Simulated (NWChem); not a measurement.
C2HBClF; SMILES C#CB(F)Cl

```xyz
6

B      0.3877     0.0445     0.0000
C     -0.1572    -1.3670     0.0000
C     -0.6034    -2.4950     0.0000
H     -0.9947    -3.4887     0.0000
Cl    -0.6925     1.4397     0.0000
F      1.6908     0.2717     0.0000
```
Atoms are numbered in this order, from 1.

Computed with NWChem. Geometry: optimised at B3LYP/6-31G* (spherical d). GIAO values for the isolated, static molecule; σ is the absolute isotropic shielding, δ = σ(reference) − σ with the isolated reference molecule computed at the same levels (11B: boron trifluoride, 13C: tetramethylsilane, 19F: trichlorofluoromethane, 1H: tetramethylsilane).

For level BHandHLYP/pcSseg-1:

```
Property     Result
-----------  ------
δ B1 (ppm)     20.2
δ C2 (ppm)     83.1
δ C3 (ppm)    108.7
δ H4 (ppm)     3.08
σ Cl5 (ppm)   764.2
δ F6 (ppm)    -22.1
```

**Question.** What are these values for level PBE/pcSseg-1?

**Answer.** The δ B1 (ppm) comes out as 17.4. The δ C2 (ppm) is 86.2 and the δ C3 (ppm) is 102.6. The δ H4 (ppm) is 2.78 and the σ Cl5 (ppm) comes out as 696.3. The δ F6 (ppm) is -31.9.
